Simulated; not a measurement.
DFT, PBE, plane waves, the program's default PAW files: Al(100) slab of 8 layers, 1x1, O adatom, atoms displaced (Al8O), unrelaxed, 9 atoms. Basis and mesh were picked for this test and aren't claimed converged.

| Item | Value |
|---|---|
| cell | 2.86, 2.86, 35.77 Å; 90, 90, 90° |
| distance to the nearest atom | 2.02 to 2.83 Å |
| task | single point |
| k mesh | 8×8×1 |
| hamiltonian.xc | pbe |
| kind of files | paw |
| scf.occupations.method | fermi_dirac |
| scf.occupations.width | 0.1 eV |
| scf.initial_density.chi_scale | 0.1 |
| output.forces | true |
| binding of workers (--pin) | off |
| k-point pools (--kpoint-pools) | 1 |
| memory maximum (--max-ram) | 8GiB |
| accuracy | medium (default) |
| basis.precision | auto (default) |
| basis.xc_grid | 2 (default) |
| scf.eigensolver.kind | auto (default) |
| scf.convergence.dr2_threshold | 1e-07 (default) |
| scf.lower_state_search | light (default) |
| k-points after symmetry | 34 |
| bands at the start | 24 |
| electrons | 30 |
| plane waves at Γ | 5739 |
| cutoff (eV) | 420 |
| FFT grid | 20×20×240 |
| symmetry operations | 1 |

One run each.

All on 4 threads. Base settings, kept where nothing else is said: scf.mixing.algorithm = auto (default), scf.mixing.preconditioner = auto (default) (scf.mixing.beta, scf.mixing.ndim not set). The settings tried:
- scf.mixing.algorithm = broyden, scf.mixing.beta = 0.1
- the base settings
- scf.mixing.preconditioner = kerker_dos
- scf.mixing.preconditioner = local_kerker
- scf.mixing.preconditioner = kerker
- scf.mixing.algorithm = broyden, scf.mixing.preconditioner = none
- scf.mixing.algorithm = broyden, scf.mixing.beta = 0.7
- scf.mixing.algorithm = broyden, scf.mixing.beta = 0.3
- scf.mixing.algorithm = broyden
- scf.mixing.algorithm = anderson
- scf.mixing.algorithm = broyden, scf.mixing.preconditioner = kerker
- scf.mixing.algorithm = broyden, scf.mixing.beta = 1
- scf.mixing.algorithm = msr1
- scf.mixing.preconditioner = none
- scf.mixing.algorithm = anderson, scf.mixing.ndim = 1
- scf.mixing.preconditioner = ldos

### Question
Which settings need the fewest SCF iterations (all cycles of the run, searches included), which the most, and do any fail to converge?

### Answer
Fewest SCF iterations (all cycles of the run, searches included): the base settings (30); scf.mixing.algorithm = msr1 (30); scf.mixing.preconditioner = ldos (30); scf.mixing.algorithm = broyden, scf.mixing.beta = 0.3 (30). Most among those that reach the base run's result: scf.mixing.preconditioner = kerker (68); scf.mixing.algorithm = anderson (63). All converged.

| setting | SCF iterations (all cycles of the run, searches included) | applications of H to a band | end |
|---|---|---|---|
| the base settings | 30 | 293244 | converged |
| scf.mixing.algorithm = msr1 | 30 | 293244 | converged |
| scf.mixing.preconditioner = ldos | 30 | 293244 | converged |
| scf.mixing.algorithm = broyden, scf.mixing.beta = 0.3 | 30 | 181600 | converged |
| scf.mixing.algorithm = broyden, scf.mixing.preconditioner = kerker | 38 | 355502 | converged |
| scf.mixing.preconditioner = none | 44 | 318267 | converged |
| scf.mixing.algorithm = broyden | 45 | 687997 | converged |
| scf.mixing.algorithm = broyden, scf.mixing.beta = 0.1 | 45 | 205305 | converged |
| scf.mixing.algorithm = broyden, scf.mixing.beta = 1 | 45 | 687997 | converged |
| scf.mixing.algorithm = broyden, scf.mixing.beta = 0.7 | 48 | 510881 | converged |
| scf.mixing.preconditioner = kerker_dos | 52 | 736774 | converged |
| scf.mixing.algorithm = anderson, scf.mixing.ndim = 1 | 52 | 3608138 | converged |
| scf.mixing.preconditioner = local_kerker | 53 | 333301 | converged |
| scf.mixing.algorithm = broyden, scf.mixing.preconditioner = none | 53 | 435601 | converged |
| scf.mixing.algorithm = anderson | 63 | 977642 | converged |
| scf.mixing.preconditioner = kerker | 68 | 201057 | converged |

7 planned settings were not run, for want of time.

Keys are those of the program.
